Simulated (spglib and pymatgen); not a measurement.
Space group Pm-3m (No. 221); a = b = c = 5.0624 Å, α = β = γ = 90.00°

```json
[
 {"atom": "Sr", "site": "3c", "symmetry": "4/mm.m", "x": "0.0000", "y": "0.5000", "z": "0.5000"},
 {"atom": "Cd", "site": "1a", "symmetry": "m-3m", "x": "0.0000", "y": "0.0000", "z": "0.0000"},
 {"atom": "O", "site": "1b", "symmetry": "m-3m", "x": "0.5000", "y": "0.5000", "z": "0.5000"},
 {"atom": "O", "site": "3d", "symmetry": "4/mm.m", "x": "0.0000", "y": "0.0000", "z": "0.5000"}
]
```

**Question.** Treat the ions as point charges Sr +2, Cd +2, O -2: what are the Madelung potentials and the lattice sum per formula unit?

**Answer.** Ewald energy -159.07 eV per Sr3CdO4 (-15348 kJ/mol). Potentials: Sr (3c) -19.88 V, Cd (1a) -19.88 V, O (1b) 19.88 V, O (3d) 19.88 V (zero of potential: the cell average). This is the point-charge term alone, without repulsion, polarisation or covalency.

Structure: Materials Project mp-981103, relaxed with DFT. By spglib and pymatgen, symprec 0.01 Å.
